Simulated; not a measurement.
The gradient vanishes at this geometry of TiF(CH3)3.

```xyz
14

Ti    -0.0161    -0.2184     0.5553
C      1.6722    -0.8798    -0.4519
H      2.5655    -0.7563     0.1678
H      1.5614    -1.9396    -0.7042
H      1.7959    -0.3060    -1.3766
C      0.0219     1.8556     0.5733
H     -0.1572     2.2341    -0.4386
H     -0.7470     2.2505     1.2441
H      1.0019     2.2052     0.9148
C     -1.6823    -0.8173    -0.5253
H     -1.5274    -0.6011    -1.5878
H     -1.8592    -1.8898    -0.4006
H     -2.5652    -0.2709    -0.1771
F     -0.0643    -0.8661     2.2065
```
Charge 0, spin multiplicity 1.

Is this stationary point a minimum or a saddle point for B3LYP (VWN5)/def2-TZVP, restricted as run? Give the evidence from the Hessian.

Minimum. Harmonic wavenumbers (cm⁻¹): 51, 64, 65, 146, 146, 154, 166, 166, 449, 465, 465, 505 (the lowest ones).
